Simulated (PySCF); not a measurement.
Gas-phase reaction: 5 GeH3 + GeHCl = 2 Ge3H8 + Cl

Energies from PySCF, thermal terms from the rigid-rotor harmonic-oscillator model, ideal gas at 1 bar. † marks an energy on the PBE0/def2-TZVP geometry and frequencies; other levels use their own. 6-31G* has spherical d functions here. Open shells (unrestricted): GeH3 (multiplicity 2), Cl (multiplicity 2); the rest are closed-shell singlets. Spin-orbit splitting is ignored; it lowers the true energy and changes the entropy of Cl. Ge: all electrons, no relativistic terms. GeH3, GeHCl: computed as isolated molecules; such fragments, hydroxides, amides, oligomers or adducts are transient or little studied in the gas.

HF/def2-TZVP† gives ΔH°(298 K) = -429 kJ.

Task: What do r2SCAN/def2-TZVP†, PBE0/def2-QZVP†, HF/6-31G* give?

Result: r2SCAN/def2-TZVP†: -586 kJ; PBE0/def2-QZVP†: -589 kJ; HF/6-31G*: -458 kJ. For scale, ΔH°(298 K) is -429 kJ at this level, -593 kJ at ωB97M-V/def2-TZVP†, and runs from -697 to -429 kJ over the 18 levels computed.
